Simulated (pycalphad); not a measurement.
All values are pycalphad results on the COST 507 light-alloy database (1999) (1 atm), not direct measurements. The data set is of 1999 and partly superseded. Amounts are mole fractions of atoms. Kinetics are ignored, which matters at the lower temperatures.

Question: Give the equilibrium state of Ti-70.65Ta (at.%) at 327 °C.

Answer: 
```
T = 600.00 K, P = 101325 Pa, N = 1 mol of atoms
G = -26414 J/mol, H = 9285 J/mol, S = 59.50 J/(mol K)  (SER reference)
chemical potentials (J/mol): Ti -21614, Ta -28408
phase             fraction      x(Ti)      x(Ta)
BCC_A2              0.7885     0.1071     0.8929
HCP_A3              0.2115     0.9884     0.0116
```

Question: Give the equilibrium state of Ti-70.65Ta (at.%) at 2527 °C.

Answer: LIQUID, fraction 0.889, with 69.1 Ta at.%; BCC_A2, fraction 0.111, with 82.7 Ta at.%.

BCC_A2 is bcc; HCP_A3 is hcp.
